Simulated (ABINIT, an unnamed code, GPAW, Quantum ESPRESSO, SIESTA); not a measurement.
# MnTlCl3 (P1, 5 atoms in the cell) computed with different codes at matched settings

Self-consistent single point, at a second geometry (lattice scaled by 0.98). First geometry:

```
CELL_PARAMETERS angstrom
      5.06927     0.00000     0.00000
      0.00000     5.06927     0.00000
      0.00000     0.00000     5.06927
ATOMIC_POSITIONS crystal
  Mn 0.50016 0.50794 0.50706
  Tl 0.99412 0.99166 0.99940
  Cl 0.00832 0.51239 0.50600
  Cl 0.52089 0.98506 0.49984
  Cl 0.47650 0.50294 0.98770
```
Moments meant for the start (each program seeds them in its own way; μB, in the order of the atoms Mn Tl Cl Cl Cl): 4.0 0.0 0.0 0.0 0.0.

Shared settings, as the unnamed code writes them: kpoints.mp_grid.grid = 3 3 3; scf.occupations.method = fermi_dirac; scf.occupations.width = 0.02 eV. Potentials and cutoffs stand in the table.

```tsv
code	model	ΔF from the first geometry (meV/atom)	pressure (GPa)	largest force (eV/Å)	gap on the mesh (eV)	size of the net moment (μB/atom)	cutoff
Quantum ESPRESSO	LDA (PZ), GBRV 1.5 ultrasoft (LDA) pseudopotentials	-31.7	-2.37	0.571	1.123	1.00	50 Ry
ABINIT	LDA (PW92), PAW (JTH v2.0 LDA PAW)	-30.7	-2.28	0.586	1.108	1.00	30 Ha
GPAW	LDA (Perdew-Wang 92), GPAW PAW datasets LDA (gpaw-data 1.0.1)	-29.9	-2.12	0.582	1.060	1.00	850 eV
SIESTA	LDA PW92, numerical atomic orbitals DZP, PseudoDojo LDA standard norm-conserving potentials (rewritten from UPF to PSML)	-33.8	-2.44	0.637	1.146	1.00	grid 400 Ry
unnamed code	LDA (PW92), PAW files made with PBE	-31.4	-2.31	0.569	1.114	1.00	default
```

Size of the force on each atom (eV/Å): Sizes of forces hide their directions.

| code | Mn1 | Tl2 | Cl3 | Cl4 | Cl5 |
|---|---|---|---|---|---|
| Quantum ESPRESSO | 0.362 | 0.026 | 0.289 | 0.571 | 0.465 |
| ABINIT | 0.371 | 0.025 | 0.284 | 0.586 | 0.467 |
| GPAW | 0.375 | 0.028 | 0.292 | 0.582 | 0.473 |
| SIESTA | 0.457 | 0.017 | 0.310 | 0.637 | 0.517 |
| unnamed code | 0.358 | 0.026 | 0.288 | 0.569 | 0.463 |

Gaps are read on the mesh.

On the unnamed code's run: spin-orbit coupling is off. With one magnetic atom in the cell only a parallel order is possible.

The spread over the programs that give each value: ΔF from the first geometry within 3.9 meV/atom; pressure within 0.32 GPa; largest force within 0.068 eV/Å; gap on the mesh within 0.086 eV; size of the net moment within 0.00 μB/atom.

SIESTA uses small atom-centred bases, whose incompleteness enters pressures, forces and empty levels differently from a plane-wave cutoff. The unnamed code's pressure is given at a fixed set of plane waves, as the other plane-wave codes print theirs; with its correction for the finite basis it is -2.28 GPa. The same LDA comes in different parametrisations, which differ slightly. In the force vectors, SIESTA (by 0.091) lies more than 0.08 eV/Å from the median of the plane-wave programs.

The starting cell comes from a database of computed structures (which also holds hypothetical and non-ambient phases and stackings), without a prior relaxation at this level. Its atoms were displaced at random from the sites of space group no. 221. For this run, on top of that: lattice scaled by 0.98.

Keys are those of the unnamed code.
